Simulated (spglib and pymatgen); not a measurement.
# Sr₂MnMoO₆ in P2₁/c

Space group P2₁/c (No. 14); a = 5.733 Å, b = 5.763 Å, c = 9.912 Å, α = γ = 90.00°, β = 125.21°

| atom | site | symmetry | x | y | z |
|---|---|---|---|---|---|
| Sr | 4e | 1 | 0.2449 | 0.0311 | 0.2505 |
| Mn | 2b | -1 | 0.5000 | 0.5000 | 0.5000 |
| Mo | 2c | -1 | 0.0000 | 0.0000 | 0.5000 |
| O | 4e | 1 | 0.7663 | 0.2963 | 0.0348 |
| O | 4e | 1 | 0.3044 | 0.4846 | 0.2360 |
| O | 4e | 1 | 0.1637 | 0.2702 | 0.4629 |

Task: How many optical modes are there at Γ, of which symmetry, and which show in IR and Raman spectra?

Result: Point group 2/m, 20 atoms in the primitive cell, 60 modes. Γ = 12Ag + 12Bg + 18Au + 18Bu. Acoustic: Au + 2Bu. IR active: 17Au + 16Bu. Raman active: 12Ag + 12Bg. Silent: none. (Labels as in phonopy's character tables, standard setting.)

Coordinates from mp-555929 of the Materials Project (computed, not measured). Analysis: spglib and pymatgen, 0.01 Å.
